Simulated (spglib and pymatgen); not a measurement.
Simulated powder pattern, Co Kα, λ = 1.79026 Å (kinematic, ideal powder, no thermal factors, no anomalous dispersion; the 14 strongest lines at most, above 1 %, up to 2θ = 90°):

```csv
2θ (°),I/Imax (%)
26.50,6.3
26.57,11
37.64,23
37.88,100
38.23,24
46.62,10
47.12,11
54.58,14
54.73,29
68.09,21
68.19,10
68.58,10
68.87,18
80.96,16
```

**Question.** Which structure gives this pattern?
A) LaCoO3, Pnma (No. 62), a = 5.4674 Å, b = 7.8097 Å, c = 5.5501 Å, α = β = γ = 90.00°
B) LaPO4, P6₂22 (No. 180), a = b = 7.2181 Å, c = 6.4553 Å, α = β = 90.00°, γ = 120.00°
C) LaYO3, Pnma (No. 62), a = 6.1236 Å, b = 8.6109 Å, c = 5.9159 Å, α = β = γ = 90.00°
D) Sr2Co2O5, P1 (No. 1), a = 5.4302 Å, b = 5.5598 Å, c = 8.9435 Å, α = 107.50°, β = 107.21°, γ = 91.47°

**Answer.** A, LaCoO3, Pnma (No. 62), a = 5.4674 Å, b = 7.8097 Å, c = 5.5501 Å, α = β = γ = 90.00°

Other candidates: Sr2Co2O5, DFT-relaxed, Materials Project mp-556076; LaPO4, DFT-relaxed, Materials Project mp-8133; LaYO3, DFT-relaxed, Materials Project mp-10429.

Structure: Materials Project mp-1185232, relaxed with DFT. (spglib and pymatgen; tolerance 0.01 Å.)
